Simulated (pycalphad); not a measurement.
CALPHAD calculation (pycalphad, COST 507 light-alloy database (1999)), 1 atm. The data set is of 1999 and partly superseded. Phase fractions are per mole of atoms.

Question: Give the equilibrium state of Al-25.2Cu (at.%) at 337 °C.

Answer: ALCU_THETA, fraction 0.761, with 33.0 Cu at.%; fcc, fraction 0.239, with 0.32 Cu at.%.

Question: Give the equilibrium state of Al-25.2Cu (at.%) at 577 °C.

Answer: liquid, fraction 0.821, with 23.7 Cu at.%; ALCU_THETA, fraction 0.179, with 32.3 Cu at.%.

Database names, with the compositions (at.%) that they take in these runs: ALCU_THETA: Al 67 Cu 32.
